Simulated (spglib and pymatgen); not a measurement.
## Cs₂MnV₂(ClO₃)₂ in Cmm2

Space group Cmm2 (No. 35); a = 5.6721 Å, b = 17.9957 Å, c = 5.8164 Å, α = 90.00°, β = 90.00°, γ = 90.00°

| atom | site | symmetry | x | y | z |
|---|---|---|---|---|---|
| Cs | 4e | m.. | 0.0000 | 0.3725 | 0.1474 |
| Mn | 2a | mm2 | 0.0000 | 0.0000 | 0.6406 |
| V | 4e | m.. | 0.0000 | 0.1985 | 0.6388 |
| Cl | 2a | mm2 | 0.0000 | 0.0000 | 0.0576 |
| Cl | 2b | mm2 | 0.0000 | 0.5000 | 0.6214 |
| O | 4e | m.. | 0.0000 | 0.2005 | 0.9226 |
| O | 4c | ..2 | 0.2500 | 0.2500 | 0.5258 |
| O | 4e | m.. | 0.0000 | 0.1092 | 0.5392 |

### Question
Decompose the zone-centre vibrations into irreducible representations and say which are IR or Raman active.

### Answer
Point group mm2, 13 atoms in the primitive cell, 39 modes. Γ = 12A1 + 5A2 + 9B1 + 13B2. Acoustic: A1 + B1 + B2. IR active: 11A1 + 8B1 + 12B2. Raman active: 11A1 + 5A2 + 8B1 + 12B2. Silent: none. (Labels as in phonopy's character tables, standard setting.)

Structure: Materials Project mp-573229, relaxed with DFT. Worked out with spglib and pymatgen to 0.01 Å.
